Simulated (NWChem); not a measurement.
A series in which one site is exchanged, each optimised at PBE0/def2-SVP with NWChem, gas phase unless a solvent is named. All stand in one matching conformer (torsions within 35°), which need not be the lowest. Some are not confirmed as minima by frequencies. def2 effective core potentials on In; no spin-orbit coupling.

A: COBO (CH5BO2; site = B)
B: [OH][InH][O]C (CH$_{5}$InO$_{2}$; site = In)
C: C[O][GaH][OH] (CH$_{5}$GaO$_{2}$; site = Ga)

Values for A:

orbital gap (eV), PBE0/def2-SVP: 9.77
vertical ionisation energy, ΔSCF, CAM-B3LYP/def2-SVP (eV): 11.00
lowest singlet excitation, CAM-B3LYP/def2-SVPD, TDA (eV): 7.99

Problem. How do these values change for the other members?

Solution. 
```json
[
 {"change from A": "orbital gap (eV), PBE0/def2-SVP", "B": "-3.61", "C": "-2.55"},
 {"change from A": "vertical ionisation energy, ΔSCF, CAM-B3LYP/def2-SVP (eV)", "B": "-1.55", "C": "-0.96"},
 {"change from A": "lowest singlet excitation, CAM-B3LYP/def2-SVPD, TDA (eV)", "B": "-2.78", "C": "-1.54"}
]
```
